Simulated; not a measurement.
Consider WCl2 (1T sheet).

The cell holds 3 atoms: 1 W and 2 Cl. Its edges and angles: a = 3.069 Å, b = 3.069 Å, c = 30.112 Å, α = 90.0°, β = 90.0°, γ = 120.0°. Vacuum lies along c.

```xyz
3
Lattice="0.0000 2.1701 2.1701 2.1701 -2.1701 0.0000 17.3850 17.3850 -17.3850" Properties=species:S:1:pos:R:3
W     5.5298    5.5298   -5.5298
Cl    7.9739    5.8038   -5.8038
Cl    5.2559    5.2559   -3.0857
```

The structure was relaxed with PBEsol. The structure was generated from a model, not taken from a measurement. The runs that relaxed it are not among those shown. The program's search for lower electronic states was switched off, so nothing shows that the state found is the lowest. Spin-orbit coupling is left out unless a run names it. PAW set soft_2, made with PBE.

A constrained-RPA run (non-magnetic PBEsol; W d, bands v2 to c3, 6×6×1 mesh, medium accuracy) builds 5 functions on bands 6.5 eV wide, with 4.0 electrons in the window. The bare on-site interaction is 9.9 eV and the bare J 0.33 eV.

**Question.** Estimate U, U′ and J.

On the W d shell, U = 3.45 eV (35 % of the bare value), U′ = 2.93 eV, J = 0.23 eV.

The parent state is non-magnetic and the interaction static (zero frequency); U depends on the window and the orbitals, so it belongs to this model alone. Spin-orbit coupling, which is strong for atoms this heavy, is left out.

Measured cost: 42 s on 8 threads of Arm Neoverse V2, shared host (SCF and constrained RPA, PBEsol, WCl2, 3 atoms, k-mesh 12×12×1, cutoff 420 eV, screening k-mesh 6×6×1).

[Paths, hosts, dates, memory and timing lines, banners, echoed tables and standing remarks are left out of the program output.]

[Logs are printed without paths, hosts, clocks, repeated set-up lines and the standing remarks that a program may print on its own settings, such as how far it seeks lower states.]

[Runs of the session that timed out or met a known fault of the program may be left out.]

[Hosts, paths, dates, database ids (printed as entryN), source tags and the programs' standing remarks are cut or masked in the printed files.]
